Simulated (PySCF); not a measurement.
CCl2F2, SMILES FC(F)(Cl)Cl.

Coordinates come from a PBE-D3(BJ)/def2-SVP optimisation.

Two levels are set side by side: PBE/def2-TZVP (PySCF) and ωB97X/def2-TZVP (PySCF). Same geometry, gas phase. Differences are taken from unrounded values.

```tsv
quantity	ωB97X	PBE	PBE minus ωB97X
orbital gap (eV)	13.30	5.88	-7.42
highest occupied level (eV)	-11.93	-7.94	3.99
lowest empty level (eV)	1.37	-2.06	-3.43
dipole moment (D)	0.40	0.28	-0.12
mean polarisability (bohr³)	37.6	39.2	1.7
```

PBE's occupied levels lie high since its potential decays too fast outside the molecule; exact exchange lowers them and widens the gap. Loosely held outer electrons make PBE densities more polarisable. Differences between two approximate levels are no errors against the true value.

Rough cost on one machine, each run with all the roots and properties that it gave: ωB97X against PBE within a factor of 2.
